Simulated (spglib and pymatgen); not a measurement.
**TiB$_{2}$Mo in Amm2**

Space group Amm2 (No. 38); a = 3.076 Å, b = 3.171 Å, c = 8.426 Å, α = β = γ = 90.00°

| atom | site | symmetry | x | y | z |
|---|---|---|---|---|---|
| Ti | 2a | mm2 | 0.0000 | 0.0000 | 0.1473 |
| B | 2b | mm2 | 0.5000 | 0.5000 | 0.0588 |
| B | 2a | mm2 | 0.0000 | 0.0000 | 0.4399 |
| Mo | 2b | mm2 | 0.5000 | 0.5000 | 0.3540 |

Q: How many optical modes are there at Γ, of which symmetry, and which show in IR and Raman spectra?

A: Point group mm2, 4 atoms in the primitive cell, 12 modes. Γ = 4A1 + 4B1 + 4B2. Acoustic: A1 + B1 + B2. IR active: 3A1 + 3B1 + 3B2. Raman active: 3A1 + 3B1 + 3B2. Silent: none. (Labels as in phonopy's character tables, standard setting.)

Structure: Materials Project mp-1217028, relaxed with DFT. By spglib and pymatgen, symprec 0.01 Å.
